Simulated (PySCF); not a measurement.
Gas-phase reaction: NH₃ + 3 SiH₄ ⇌ trisilylamine + 3 H₂

Computed with PySCF and rigid-rotor harmonic-oscillator thermochemistry at 1 bar. † marks an energy on the PBE0/def2-TZVP geometry and frequencies; other levels use their own. CCSD(T) freezes the core. 6-31G* has spherical d functions here. All species are closed-shell singlets. B3LYP is the form with VWN-RPA correlation. CCSD(T) isn't extrapolated to the basis-set limit. The harmonic model lacks anharmonicity and excited electronic states, which grow with temperature; levels with a mode under 35 cm⁻¹ are left out. Internal rotation in trisilylamine is treated as a harmonic vibration of one conformer, which makes the entropy rough.

```
level               ΔE electronic, kJ  ΔH°(298 K), kJ  ΔS°(298 K), J/K  ΔG°(1400 K), kJ
------------------  -----------------  --------------  ---------------  ---------------
B3LYP/6-31G*                      -54             -85              -47              -70
CCSD(T)/def2-SVP†                 -49             -81              -49              -62
HF/def2-TZVP†                     -47             -78              -49              -59
PBE/def2-SVP                      -42             -72              -39              -67
PBE/def2-TZVP†                    -64             -95              -49              -76
PBE0/def2-SVP†                    -39             -70              -49              -52
PBE0/def2-TZVP                    -65             -97              -49              -78
r2SCAN/def2-TZVP†                 -94            -126              -49             -107
ωB97M-V/def2-TZVP†                -93            -125              -49             -106
ωB97X-V/def2-TZVP†                -86            -118              -49              -99
```
ΔH° is lowest at r2SCAN/def2-TZVP† and highest at PBE0/def2-SVP†. No reference value is set beside these.
